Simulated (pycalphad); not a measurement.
An equivalent pycalphad script:

```python
from pycalphad import Database, equilibrium, calculate, variables as v
import numpy as np
db = Database('COST507.tdb')
comps = ['AL', 'ZR', 'VA']
phases = ['AL2ZR', 'AL2ZR3', 'AL3ZR', 'AL3ZR2', 'AL3ZR5', 'AL4ZR5', 'ALZR', 'ALZR2', 'ALZR3', 'BCC_A2', 'FCC_A1', 'HCP_A3', 'LIQUID', 'OMEGA']
eq = equilibrium(db, comps, phases, {v.X('ZR'): 0.292, v.T: np.arange(2350, 499, -75), v.P: 101325, v.N: 1}, output=['HM', 'SM'])
```

Computed with pycalphad from the COST 507 light-alloy database (1999), at 1 atm. The data set is of 1999 and partly superseded. Phase fractions are per mole of atoms. Kinetics are ignored, which matters at the lower temperatures.

Results at three of the temperatures:

```
T = 2125.00 K, P = 101325 Pa, N = 1 mol of atoms
G = -165268 J/mol, H = 44795 J/mol, S = 98.85 J/(mol K)  (SER reference)
chemical potentials (J/mol): Al -148957, Zr -204816
phase             fraction      x(Al)      x(Zr)
LIQUID              1.0000     0.7080     0.2920
```

```
T = 1975.00 K, P = 101325 Pa, N = 1 mol of atoms
G = -150628 J/mol, H = 39602 J/mol, S = 96.32 J/(mol K)  (SER reference)
chemical potentials (J/mol): Al -134643, Zr -189385
phase             fraction      x(Al)      x(Zr)
LIQUID              1.0000     0.7080     0.2920
```

```
T = 1150.00 K, P = 101325 Pa, N = 1 mol of atoms
G = -89689 J/mol, H = -17862 J/mol, S = 62.46 J/(mol K)  (SER reference)
chemical potentials (J/mol): Al -72671, Zr -130951
phase             fraction      x(Al)      x(Zr)
AL2ZR               0.5040     0.6667     0.3333
AL3ZR               0.4960     0.7500     0.2500
```

Changes of the phase set, refined by bisection:

```tsv
T (°C)	phases above	phases below
1623.5	liquid	AL2ZR + liquid
1614.8	AL2ZR + liquid	AL2ZR + AL3ZR
```

Database names, with the compositions (at.%) that they take in these runs: AL2ZR: Al 67 Zr 33; AL3ZR: Al 75 Zr 25.
